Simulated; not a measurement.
Input (CCSDT(Q)/cc-pVDZ):

Input for the program:
```yaml
crystal:
  periodic: [false, false, false]
  atoms:
    - {symbol: B, position_ang: [-0.00000000, -0.00000000, -0.81583074]}
    - {symbol: N, position_ang: [0.00000000, 0.00000000, 0.38359461]}
    - {symbol: H, position_ang: [0.00000000, 0.00000000, 1.39399142]}
basis:
  gaussian:
    orbitals: cc-pVDZ
total_charge: 1
magnetization: {spin_polarized: false}
correlation: {method: ccsdt_q, electrons: outside_noble_gas}
```

Output:

```
Functional definition: HF
integrals: 0.01 GiB planned
577 factors; integrals over basis functions are off by at most 1.5e-7 eV
mean field: 0.06 GiB planned
mean field evaluation 1: about -2145.1284 eV, gradient 6.8e1 eV
mean field evaluation 2: about -2145.1283 eV, gradient 6.8e1 eV
mean field evaluation 4: about -2155.6816 eV, gradient 4.1e0 eV
mean field evaluation 8: about -2155.8108 eV, gradient 1.0e-1 eV
mean field evaluation 16: about -2155.7843 eV, gradient 1.8e0 eV
mean field evaluation 32: about -2155.7880 eV, gradient 9.0e-1 eV
mean field evaluation 64: about -2150.0307 eV, gradient 9.2e-1 eV
a density is far from that of the atoms, so the factors are made again for it
596 factors; integrals over basis functions are off by at most 1.4e-7 eV
mean field: 0.06 GiB planned
mean field evaluation 96: about -2146.3488 eV, gradient 6.4e1 eV
mean field evaluation 128: about -2150.0342 eV, gradient 4.1e-1 eV
mean field evaluation 160: about -2150.0344 eV, gradient 7.8e-4 eV
mean field -2155.81088851 eV, -79.2245888916 hartree, gradient 1.5e-6 eV, S^2 0.000000; 6 other end points of the search recorded, 0 dependent functions left out; unrestricted orbitals would lower it
mean field evaluation 192: about -2155.8109 eV, gradient 7.0e-5 eV
mean field evaluation 224: about -2156.8916 eV, gradient 2.3e0 eV
mean field evaluation 256: about -2155.8086 eV, gradient 3.3e-1 eV
mean field evaluation 288: about -2154.1463 eV, gradient 8.0e0 eV
determinant -2155.81088851 eV, -79.2245888916 hartree, with singles and doubles -2162.20251039 eV, -79.4594766635 hartree
determinant -2150.03438898 eV, -79.0123064493 hartree, with singles and doubles -2155.12723113 eV, -79.1994649463 hartree
unrestricted determinant -2157.38111528 eV, -79.2822936613 hartree, S^2 1.0357
2 core orbitals not correlated
reference -2155.81088851 eV, -79.2245888916 hartree; 4, 4 occupied and 27, 27 virtual orbitals, 596 factors
second order -6.16647258 eV of doubles, -0.00000000 eV of singles
coupled cluster: 0.08 GiB planned
cycle   1  -6.10783850 eV  change    5.9e-2 eV  update   9.1e-2
cycle   2  -6.43171771 eV  change   -3.2e-1 eV  update   4.8e-2
cycle   3  -6.68164590 eV  change   -2.5e-1 eV  update   2.2e-2
cycle   4  -6.67196507 eV  change    9.7e-3 eV  update   8.1e-3
cycle   5  -6.66196389 eV  change    1.0e-2 eV  update   3.9e-3
cycle   6  -6.66248979 eV  change   -5.3e-4 eV  update   2.1e-3
cycle   7  -6.66467642 eV  change   -2.2e-3 eV  update   7.0e-4
cycle   8  -6.66501615 eV  change   -3.4e-4 eV  update   3.5e-4
cycle   9  -6.66461784 eV  change    4.0e-4 eV  update   1.1e-4
cycle  10  -6.66468219 eV  change   -6.4e-5 eV  update   6.1e-5
cycle  11  -6.66457530 eV  change    1.1e-4 eV  update   2.7e-5
cycle  12  -6.66460049 eV  change   -2.5e-5 eV  update   1.0e-5
cycle  13  -6.66458854 eV  change    1.2e-5 eV  update   4.7e-6
cycle  14  -6.66459182 eV  change   -3.3e-6 eV  update   1.2e-6
cycle  15  -6.66459065 eV  change    1.2e-6 eV  update   4.7e-7
cycle  16  -6.66459108 eV  change   -4.3e-7 eV  update   2.3e-7
perturbative correction -0.03043406 eV, -0.0011184312 hartree
Total energy: -2162.50591365 eV, -79.4706265275 hartree
```

It need not be the lowest isomer of its formula.
